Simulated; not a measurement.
# What Sn2SeO (built on the sites of a database entry of SnSe) distorts into

Wanted: the energy along a soft mode of Sn2SeO (built on the sites of a database entry of SnSe) and the structure at the end.

Calculated with an electronic-structure code; DFT LDA, scalar-relativistic, plane waves, PAW.

The structure was built from a prototype and need not be the compound's stable phase.

## Step 1: The structure

The structure is orthorhombic, space group Amm2 (No. 38). The conventional cell has a = 3.897 Å, b = 3.970 Å, c = 10.707 Å, α = 90.00°, β = 90.00°, γ = 90.00°. Nearest to Sn lie 3 Se at 2.74 to 3.28 Å and 4 O at 2.83 Å. Nearest to Sn lie 1 O at 2.04 Å and 4 Se at 2.79 Å. Se has 7 Sn at 2.74 to 3.28 Å nearest. Nearest to O lie 1 Sn at 2.04 Å. Farther neighbours and most contacts between anions are not listed.

Coordinates:

```cif
data_structure
_symmetry_space_group_name_H-M 'Amm2'
_symmetry_Int_Tables_number 38
_cell_length_a 3.8966
_cell_length_b 3.9697
_cell_length_c 10.7070
_cell_angle_alpha 90.000
_cell_angle_beta 90.000
_cell_angle_gamma 90.000
_cell_volume 165.62
loop_
_atom_site_label
_atom_site_type_symbol
_atom_site_symmetry_multiplicity
_atom_site_Wyckoff_symbol
_atom_site_fract_x
_atom_site_fract_y
_atom_site_fract_z
_atom_site_occupancy
Sn1 Sn 2 b 0.50000 0.00000 0.11408 1
Sn2 Sn 2 a 0.00000 0.50000 0.35323 1
Se1 Se 2 b 0.50000 0.00000 0.37003 1
O1 O 2 a 0.00000 0.50000 0.16267 1
```

## Step 2: Modes at Γ

The cell comes from relaxations at this level that are not shown. The zone centre is the only wavevector solved here; it holds the modes that light can see, as far as symmetry allows. No field response is asked, since the mesh shows no gap.

input.yaml reads:

```yaml
crystal:
  lattice:
    - [1.9848302533, -5.3535176757, 0.0]
    - [1.9848302533, 5.3535176757, 0.0]
    - [0.0, 0.0, 3.8965696267]
  atoms:
    - { symbol: Sn, position: [0.8859245316, 0.1140754684, 0.25] }
    - { symbol: Sn, position: [0.1467730621, 0.8532269379, 0.75] }
    - { symbol: Se, position: [0.6299681495, 0.3700318505, 0.25] }
    - { symbol: O, position: [0.3373342566, 0.6626657434, 0.75] }
kpoints:
  mp_grid: { grid: [12, 12, 12] }
hamiltonian:
  xc: lda
scf:
  occupations: { method: methfessel_paxton, width: 0.2 }
output:
  eigenvalues: true
phonons:
  method: dfpt
```

The run is started by

```
dft run input.yaml --threads 8 --pin off --max-ram 14336MiB --backend cpu --events-out ev --progress --plain --runs-dir out
```

Numbers of over 12 decimals in the logs are rounded to 6 here.

Output:

```text
zone centre: on kpoints.mp_grid the ground state, and the responses unless they are solved on pairs of k-points, stand on 301 of the mesh's 1728 k-points, reduced under 4 symmetry operations, with k and −k counted as one. Each operation leaves every solved displacement unchanged or reverses it
Engine: dft, aarch64-unknown-linux-gnu
Pseudopotentials: kind: paw
Pseudopotential: Sn, paw, valence charge 14, recommended cutoff 420 eV (normal), Sn.paw
Pseudopotential: Se, paw, valence charge 16, recommended cutoff 420 eV (normal), Se.paw
Pseudopotential: O, paw, valence charge 6, recommended cutoff 420 eV (normal), O.paw
Functional definition: SPW92
  exchange = slater_x
  correlation = pw_c
Crystal: 4 atoms, lattice volume = 82.809 Å³
Basis set: ecut = 420 eV, 1635 PW (Γ), exchange–correlation on 80×80×60 points (8 copies of the dense FFT grid, shifted against one another)
Bands: 30, of which v1, the nominal top of the filled ones, is band 25 counted from 1 (24 counted from 0)
Symmetry: 4 space group operations
k-points: 301 of 1728 (time reversal used)
Non-local potential: Sn, projectors of the file, l = 0: 2, l = 1: 2, l = 2: 2, l = 3: 2
Non-local potential: Se, projectors of the file, l = 0: 2, l = 1: 2, l = 2: 3, l = 3: 1
Non-local potential: O, projectors of the file, l = 0: 2, l = 1: 2, l = 2: 1
PAW form: soft (Blöchl's): semilocal exchange-correlation on the pseudo side does not see the compensation charge
PAW frozen core: Sn, regenerated for the run's functional, and the local potential with it (the file was generated under x = pbe(κ = 0.804, μ = 0.219515), c = pbe(β = 0.066725))
PAW frozen core: Se, regenerated for the run's functional, and the local potential with it (the file was generated under x = pbe(κ = 0.804, μ = 0.219515), c = pbe(β = 0.066725))
PAW frozen core: O, regenerated for the run's functional, and the local potential with it (the file was generated under x = pbe(κ = 0.804, μ = 0.219515), c = pbe(β = 0.066725))
PAW one-centre angular grid: Sn, 590 points (default); XC on 64 Gauss nodes
PAW one-centre angular grid: Se, 590 points (default); XC on 64 Gauss nodes
PAW one-centre angular grid: O, 110 points (default); XC on 64 Gauss nodes
Initial density: superposition of atomic densities (neutral atoms: chi_scale 0, normalization atom), corrected by the library's trained network
Initial wavefunctions: pseudopotential atomic-orbital guess
Functional: x = slater, c = lda
SCF iter   1: F=—  HF=-17697.152764 eV  |F-HF|=—  |Δ(HF+E_count)|=         —  Δρ=1.52e-2  dr2=2.01e-1  ethr=1.77e-3  ⟨swp⟩=6.3  Hψ=39427  notcnv=0
preconditioner: auto → Kerker (q_TF=auto, 2.508 Å⁻¹)  [metal: Δε(μ)=0.031 eV  Ē_g=16.939 eV  σ=0.200 eV  W_gap=0.13  n_scr=26 (ndim 8)  ℏωp=25.8 eV  f_vac=0.005  D(μ)=0.31/eV (n_scr^D=0)]
SCF iter   2: F=—  HF=-17697.121106 eV  |F-HF|=—  |Δ(HF+E_count)|=   3.17e-2  S|Δr|=    0.00e0  Δρ=6.52e-3  dr2=4.36e-2  ethr=4.02e-4  ⟨swp⟩=1.0  Hψ=11438  notcnv=0
SCF iter   3: F=—  HF=-17697.113181 eV  |F-HF|=—  |Δ(HF+E_count)|=   7.92e-3  S|Δr|=    0.00e0  Δρ=1.14e-3  dr2=1.53e-3  ethr=8.72e-5  ⟨swp⟩=2.0  Hψ=9996  notcnv=0
SCF iter   4: F=—  HF=-17697.112789 eV  |F-HF|=—  |Δ(HF+E_count)|=   3.92e-4  S|Δr|=    0.00e0  Δρ=2.80e-4  dr2=1.00e-4  ethr=3.05e-6  ⟨swp⟩=3.0  Hψ=16571  notcnv=0
SCF iter   5: F=—  HF=-17697.112733 eV  |F-HF|=—  |Δ(HF+E_count)|=   5.65e-5  S|Δr|=    0.00e0  Δρ=1.27e-4  dr2=2.45e-5  ethr=2.00e-7  ⟨swp⟩=2.0  Hψ=16379  notcnv=0
SCF iter   6: F=—  HF=-17697.112726 eV  |F-HF|=—  |Δ(HF+E_count)|=   6.94e-6  S|Δr|=    0.00e0  Δρ=5.11e-5  dr2=4.10e-6  ethr=4.90e-8  ⟨swp⟩=2.1  Hψ=16113  notcnv=0
SCF iter   7: F=—  HF=-17697.112725 eV  |F-HF|=—  |Δ(HF+E_count)|=   5.72e-7  S|Δr|=    0.00e0  Δρ=1.75e-5  dr2=4.57e-7  ethr=8.20e-9  ⟨swp⟩=2.0  Hψ=16412  notcnv=0
SCF iter   8: F=—  HF=-17697.112725 eV  |F-HF|=—  |Δ(HF+E_count)|=   1.06e-7  S|Δr|=    0.00e0  Δρ=5.65e-6  dr2=5.00e-8  ethr=9.13e-10  ⟨swp⟩=2.0  Hψ=16411  notcnv=0
SCF iter   9: F=—  HF=-17697.112725 eV  |F-HF|=—  |Δ(HF+E_count)|=   1.21e-8  S|Δr|=    0.00e0  Δρ=1.77e-6  dr2=6.62e-9  ethr=1.00e-10  ⟨swp⟩=2.0  Hψ=16396  notcnv=0
SCF iter  10: F=—  HF=-17697.112725 eV  |F-HF|=—  |Δ(HF+E_count)|=   1.47e-9  S|Δr|=    0.00e0  Δρ=6.13e-7  dr2=5.58e-10  ethr=1.32e-11  ⟨swp⟩=2.0  Hψ=15923  notcnv=0
SCF iter  11: F=—  HF=-17697.112725 eV  |F-HF|=—  |Δ(HF+E_count)|=  1.82e-10  S|Δr|=    0.00e0  Δρ=2.30e-7  dr2=9.84e-11  ethr=1.12e-12  ⟨swp⟩=2.0  Hψ=14902  notcnv=0
SCF iter  12: F=—  HF=-17697.112725 eV  |F-HF|=—  |Δ(HF+E_count)|=  2.55e-11  S|Δr|=    0.00e0  Δρ=9.15e-8  dr2=1.21e-11  ethr=1.00e-12  ⟨swp⟩=1.0  Hψ=8880  notcnv=0
SCF iter  13: F=-17697.112725 eV  HF=-17697.112725 eV  |F-HF|=0.00e0  |Δ(HF+E_count)|=  7.28e-12  S|Δr|=    0.00e0  Δρ=3.08e-8  dr2=1.24e-12  ethr=1.00e-12  ⟨swp⟩=8.4  Hψ=40997  notcnv=0
SCF 1 converged in 13 iterations: F = -17697.112725 eV  dr2 = 1.24e-12
  greatest PAW one-centre occupation: 1.000 electrons in one spin orbital (limit 2), on the Se atom at site 2 (counted from 0), in its partial waves of l = 2
DFPT response loops at Γ: preconditioner auto → Kerker (q_TF=auto, 2.508 Å⁻¹) (partly filled bands, converged f_vac=0.002); β = 1.00, the filter's whole step (`scf.mixing.beta` (0.50) is not read by the response loops under this deck's `scf.mixing.preconditioner`; to damp them name `kerker` or `kerker_dos`, under which they read `scf.mixing.beta`, and type it under 1.00, their step now; both keys bind the ground state too); Broyden in place of MSR1
SCF converged after 13 iterations
Stability not checked: this state was not tested for a lower state beside it, because cold or Methfessel-Paxton smearing, or corrected tetrahedra, fill the levels in a way that the test cannot read (fill_not_monotonic; see scf.lower_state_search)
Free energy (F): -17697.112725 eV
Harris-Foulkes:  -17697.112725 eV  (|F-HF|=0.00e0)
Internal energy: -17697.115269 eV  (E = F + TS)
E sigma→0 (E₀):  -17697.113361 eV
Entropy (-TS):   0.002544 eV (0.636 meV/atom)
Fermi energy:    10.220135 eV
--- Per-component energies (eV) ---
  E_band       = -536.079688
  E_kinetic    = 666.739439
  E_local      = -4414.705914  (includes V_loc(G=0)·N_el)
  E_nonlocal   = -595.720285
  E_hartree    = 2361.740507
  E_xc         = -936.084711
  E_vxc        = -390.980243  (∫ρ·V_xc dr)
  E_paw        = -9958.405928  (= ΣΔE_a)
  E_vpaw       = -524.895445  (= ΣTr[D̂ρ^β])
  E_aug_tail   = 0.001719  (compensation charges beyond the density's cutoff)
  E_ewald      = -4823.844175
  E_core_change = 3.164080  (= ΣΔE_core)
  E_smearing   = 0.002544  (= −TS)
  E_closure    = 0.000000  (closes the sum)
  Σ components = -17697.112725   (vs F -17697.112725, Δ=0.00e0)
--- Band table (eV; the first three rows and the last of 301) ---
  k-point 0: bands = [... 21 lower, 6.0492, 7.1378, 7.7439, 8.5230, 13.2970, 13.4132, 14.1353, 14.2510, ... 1 higher]
  k-point 1: bands = [... 21 lower, 6.1183, 7.1701, 7.7522, 8.6114, 13.3491, 13.3661, 13.8828, 14.3000, ... 1 higher]
  k-point 2: bands = [... 21 lower, 6.3994, 7.2621, 7.7763, 8.8352, 12.9119, 13.1692, 13.9565, 14.1130, ... 1 higher]
  k-point 300: bands = [... 21 lower, 7.5266, 7.5329, 8.4814, 8.9778, 11.5119, 11.8538, 12.1433, 12.5128, ... 1 higher]
--- Phonons (Γ-DFPT): 12 representative perturbations + reference, on 301 of 1728 k-points (Σ response iterations 38) ---
  k mesh reduced under 4 symmetry operations, with k and −k counted as one. Each operation leaves every solved displacement unchanged or reverses it
  ASR residual: 1.354e-5 → 0.000e0 eV/Å²; symmetrization residual: 3.585e-6 eV/Å²
  ASR residual per site (eV/Å²): 9.76e-6 1.10e-5 5.61e-6 1.35e-5
  Γ frequencies (cm⁻¹): -177.91 -169.21 0.00 0.00 0.00 98.92 99.19 100.14 134.44 149.66 153.20 474.78
  non-analytic LO–TO correction: not included (Born effective charges unavailable; polar crystals: no LO–TO splitting at Γ)
```

It took 4.6 min on 8 threads of Arm Neoverse N1, shared host; peak memory 2.8 GiB; 33 min of CPU time.

This step gave:

```yaml
volume_per_atom: 20.70 Å³
gap_on_the_k_mesh: 0 eV
sum_rule_residual_before_enforcement: 1.35e-5 eV/Å²
point_group: mm2
highest_optical_mode_at_the_zone_centre_no_lo_to_term: 474.8 cm⁻¹
lowest_optical_zone_centre_mode: -177.9 cm⁻¹
```

Patterns of degenerate modes are one choice out of their space. The modes at Γ (shares of kinetic energy by element, %) (negative means imaginary):

| mode | frequency (cm⁻¹) | symmetry | Sn % | Se % | O % |
| --- | --- | --- | --- | --- | --- |
| 1 | -177.9 | B1 | 30 | 4 | 66 |
| 2 | -169.2 | B2 | 31 | 3 | 66 |
| 3 | 0.0 | acoustic | 71 | 24 | 5 |
| 4 | 0.0 | acoustic | 71 | 24 | 5 |
| 5 | 0.0 | acoustic | 71 | 24 | 5 |
| 6 | 98.9 | B1 | 55 | 16 | 28 |
| 7 | 99.2 | A1 | 50 | 46 | 4 |
| 8 | 100.1 | B2 | 73 | 2 | 25 |
| 9 | 134.4 | A1 | 68 | 30 | 2 |
| 10 | 149.7 | B1 | 43 | 56 | 0 |
| 11 | 153.2 | B2 | 24 | 71 | 4 |
| 12 | 474.8 | A1 | 10 | 0 | 89 |

Displacements in mode 1 (-177.9 cm⁻¹), the largest set to 1:
```
Sn1  0.00  0.00 -0.24
Sn2  0.00  0.00  0.04
Se3  0.00  0.00  0.11
O4   0.00  0.00  1.00
```

Displacements in mode 8 (100.1 cm⁻¹), the largest set to 1:
```
Sn1 -0.42  0.00  0.00
Sn2  0.47  0.00  0.00
Se3  0.13  0.00  0.00
O4  -1.00  0.00  0.00
```

Before it was imposed, the acoustic sum rule was missed by 1.4e-5 eV/Å². Small misses are needed for a sound result but don't prove that mesh and cutoff are converged. The lowest optical mode is imaginary, 177.9i cm⁻¹, so the energy falls along it.

## Step 3: The mode frozen in, largest atomic shift 0 Å

The mode followed lies at Γ with frequency 177.9i cm⁻¹, the softest among the wavevectors solved. At small amplitude the distorted cell has space group no. 8 by a symmetry search on the positions. The undistorted cell that holds it gives the zero of energy on the same k mesh.

input.yaml: that of step 2 with these lines changed.

```diff
@@ -17,4 +17,4 @@
 output:
+  forces: true
+  stress: true
   eigenvalues: true
-phonons:
-  method: dfpt
```

Output:

```text
[...]
Crystal: 4 atoms, lattice volume = 82.809 Å³
Basis set: ecut = 420 eV, 1635 PW (Γ)
Bands: 30, of which v1, the nominal top of the filled ones, is band 25 counted from 1 (24 counted from 0)
Symmetry: 4 space group operations
[...]
k-points: 301 of 1728 (time reversal used)
[...]
k-point 0: bands = [... 21 lower, 6.0492, 7.1378, 7.7439, 8.5229, 13.2970, 13.4132, 14.1353, 14.2510, ... 1 higher]
  k-point 1: bands = [... 21 lower, 6.1183, 7.1701, 7.7523, 8.6113, 13.3491, 13.3661, 13.8828, 14.3001, ... 1 higher]
  k-point 2: bands = [... 21 lower, 6.3994, 7.2622, 7.7763, 8.8352, 12.9119, 13.1692, 13.9565, 14.1130, ... 1 higher]
  k-point 300: bands = [... 21 lower, 7.5266, 7.5329, 8.4814, 8.9778, 11.5120, 11.8538, 12.1433, 12.5128, ... 1 higher]
[key lines of the parts left out:]
SCF converged after 8 iterations
Free energy (F): -17697.112725 eV
Fermi energy:    10.220136 eV
P = ⅓ Tr σ = -0.0032 GPa (-0.032 kbar)
```

The job ended after 17 s (8 threads; peak memory 0.83 GiB; 2.2 min of CPU time).

Numbers from this step:

```
pressure                         : -0.003186 GPa
energy from the undistorted cell : 0 meV/atom
```

The run ends at a pressure of 0.00 GPa, with forces up to 5.6e-4 eV/Å.

## Step 4: The mode frozen in, largest atomic shift 0.6 Å

The atoms are moved along the unstable eigenvector, the largest shift by 0.6 Å, with the cell fixed.

input.yaml, the sections that differ from step 3:

```yaml
crystal:
  lattice:
    - [1.9848302533, -5.3535176757, 0.0]
    - [1.9848302533, 5.3535176757, 0.0]
    - [0.0, 0.0, 3.8965696267]
  atoms:
    - { symbol: Sn, position: [0.8859245316, 0.1140754684, 0.2874418256] }
    - { symbol: Sn, position: [0.1467730621, 0.8532269379, 0.7442458248] }
    - { symbol: Se, position: [0.6299681495, 0.3700318505, 0.2335624538] }
    - { symbol: O, position: [0.3373342566, 0.6626657434, 0.5960184066] }
# kpoints, hamiltonian, scf, output: as in step 3
```

Output:

```text
[...]
Crystal: 4 atoms, lattice volume = 82.809 Å³
Basis set: ecut = 420 eV, 1635 PW (Γ)
Bands: 30, of which v1, the nominal top of the filled ones, is band 25 counted from 1 (24 counted from 0)
Symmetry: 2 space group operations
[...]
k-points: 476 of 1728 (time reversal used)
[...]
k-point 0: bands = [... 21 lower, 6.2809, 6.6974, 7.6694, 8.5991, 12.9995, 13.2483, 14.2247, 14.5461, ... 1 higher]
  k-point 1: bands = [... 21 lower, 6.4372, 6.7422, 7.6878, 8.6767, 12.8632, 13.3901, 14.1626, 14.3235, ... 1 higher]
  k-point 2: bands = [... 21 lower, 6.6696, 6.8777, 7.7323, 8.8778, 12.4415, 13.4704, 13.9329, 14.0603, ... 1 higher]
  k-point 475: bands = [... 21 lower, 7.0473, 7.7837, 8.6287, 9.3184, 11.4962, 11.8076, 11.8709, 12.5763, ... 1 higher]
[key lines of the parts left out:]
SCF converged after 9 iterations
Free energy (F): -17697.405107 eV
Fermi energy:    10.209493 eV
P = ⅓ Tr σ = 0.7092 GPa (7.092 kbar)
```

It took 35 s on 8 threads; peak memory 1.1 GiB.

This step gave:

| Property | Result |
| --- | --- |
| pressure | 0.7092 GPa |
| energy from the undistorted cell | -73.08 meV/atom |

The energy, extrapolated to zero smearing, is -73.08 meV/atom against the undistorted cell.

The run ends at a pressure of 0.71 GPa, with forces up to 0.86 eV/Å.

## Step 5: Energy along the mode, all amplitudes (two of the runs are shown above)

An imaginary frequency means negative curvature, so the energy should fall and then rise again as anharmonic terms take over.

Numbers from this step:

* depth at the lowest point sampled: 73.08 meV/atom
* largest atomic shift at that point: 0.6 Å

Table of energy from the parent by largest atomic shift:

| largest atomic shift (Å) | energy from the parent (meV/atom) |
| --- | --- |
| 0.000 | 0 |
| 0.040 | -0.56 |
| 0.080 | -2.22 |
| 0.140 | -6.69 |
| 0.220 | -15.8 |
| 0.320 | -31.0 |
| 0.450 | -52.7 |
| 0.600 | -73.1 |

Displacement at unit largest shift by atom:

| atom | x (Å) | y (Å) | z (Å) | size |
| --- | --- | --- | --- | --- |
| Sn1 | 0.00 | 0.00 | 0.24 | 0.24 |
| Sn2 | 0.00 | 0.00 | -0.04 | 0.04 |
| Se3 | 0.00 | 0.00 | -0.11 | 0.11 |
| O4 | 0.00 | 0.00 | -1.00 | 1.00 |

The lowest of the steps tried is the last one, at 0.6 Å, 73.1 meV/atom below the parent; the bottom of the well need not coincide with a step.

(Continued in part 2 of 3.)

[Logs are printed without paths, hosts, clocks, repeated set-up lines and the standing remarks that a program may print on its own settings, such as how far it seeks lower states.]

[Hosts, paths, dates, database ids (printed as entryN), source tags and the programs' standing remarks are cut or masked in the printed files.]
